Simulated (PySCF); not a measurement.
Gas-phase reaction: 2 MoO2Cl2 + 2 O + 4 H → Mo2O6 + 4 HCl

Computed with PySCF (xtb for GFN2) and rigid-rotor harmonic-oscillator thermochemistry at 1 bar. † marks an energy on the PBE0/def2-TZVP geometry and frequencies; other levels use their own. MP2 freezes the core. Open shells (unrestricted): O (multiplicity 3, electronic degeneracy 9), H (multiplicity 2); the rest are closed-shell singlets. GFN2 has no spin-polarisation term. Spin-orbit splitting is ignored; it lowers the true energy and changes the entropy of O. Mo: scalar-relativistic def2 core potential, no spin-orbit coupling. MP2 isn't extrapolated to the basis-set limit; its ΔH°(298 K) is -1503.0 kJ in def2-SVP and -1599.2 kJ in def2-TZVPP. The harmonic model lacks anharmonicity and excited electronic states, which grow with temperature; levels with a mode under 35 cm⁻¹ are left out. Soft modes under 120 cm⁻¹ make the harmonic entropy rough for MoO2Cl2, Mo2O6.

```json
[
 {"level": "GFN2-xTB", "ΔE electronic, kJ": "-2281", "ΔH°(298 K), kJ": "-2231", "ΔS°(298 K), J/K": "-316", "ΔG°(1800 K), kJ": "-1597"},
 {"level": "M06-2X/def2-TZVP†", "ΔE electronic, kJ": "-1656", "ΔH°(298 K), kJ": "-1593", "ΔS°(298 K), J/K": "-329", "ΔG°(1800 K), kJ": "-927"},
 {"level": "MP2/def2-TZVPP†", "ΔE electronic, kJ": "-1663", "ΔH°(298 K), kJ": "-1599", "ΔS°(298 K), J/K": "-329", "ΔG°(1800 K), kJ": "-934"},
 {"level": "PBE0/def2-QZVP†", "ΔE electronic, kJ": "-1648", "ΔH°(298 K), kJ": "-1585", "ΔS°(298 K), J/K": "-329", "ΔG°(1800 K), kJ": "-919"},
 {"level": "PBE0/def2-SVP†", "ΔE electronic, kJ": "-1605", "ΔH°(298 K), kJ": "-1541", "ΔS°(298 K), J/K": "-329", "ΔG°(1800 K), kJ": "-876"},
 {"level": "PBE0/def2-TZVP", "ΔE electronic, kJ": "-1625", "ΔH°(298 K), kJ": "-1561", "ΔS°(298 K), J/K": "-329", "ΔG°(1800 K), kJ": "-896"},
 {"level": "r2SCAN/def2-TZVP†", "ΔE electronic, kJ": "-1658", "ΔH°(298 K), kJ": "-1595", "ΔS°(298 K), J/K": "-329", "ΔG°(1800 K), kJ": "-929"}
]
```
ΔH° is lowest at GFN2-xTB and highest at PBE0/def2-SVP†. No reference value is set beside these.
